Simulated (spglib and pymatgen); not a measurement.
Simulated powder pattern, Cu Kα1, λ = 1.54056 Å (kinematic, ideal powder, no thermal factors, no anomalous dispersion; the 14 strongest lines at most, above 1 %, up to 2θ = 90°):

```tsv
2θ (°)	I/Imax (%)
33.51	35
33.81	39
35.54	100
36.96	48
37.24	50
39.12	21
48.82	31
49.26	35
50.21	21
55.45	45
56.75	14
57.38	25
58.75	22
75.24	15
```

Question: To which candidate does the pattern belong?
A) FeCo, Pm-3m (No. 221), a = b = c = 2.8390 Å, α = β = γ = 90.00°
B) CoAs2, P2₁/c (No. 14), a = 5.8835 Å, b = 5.8449 Å, c = 5.9351 Å, α = γ = 90.00°, β = 115.79°
C) CoAs2, Pnnm (No. 58), a = 5.0637 Å, b = 5.8564 Å, c = 3.0997 Å, α = β = γ = 90.00°
D) CoSi, P2₁3 (No. 198), a = b = c = 4.3831 Å, α = β = γ = 90.00°

Answer: B, CoAs2, P2₁/c (No. 14), a = 5.8835 Å, b = 5.8449 Å, c = 5.9351 Å, α = γ = 90.00°, β = 115.79°

Other candidates: CoAs2, DFT-relaxed, Materials Project mp-1018672; FeCo, DFT-relaxed, Materials Project mp-2090; CoSi, DFT-relaxed, Materials Project mp-7577.

Structure: Materials Project mp-2715, relaxed with DFT. Analysis: spglib and pymatgen, 0.01 Å.
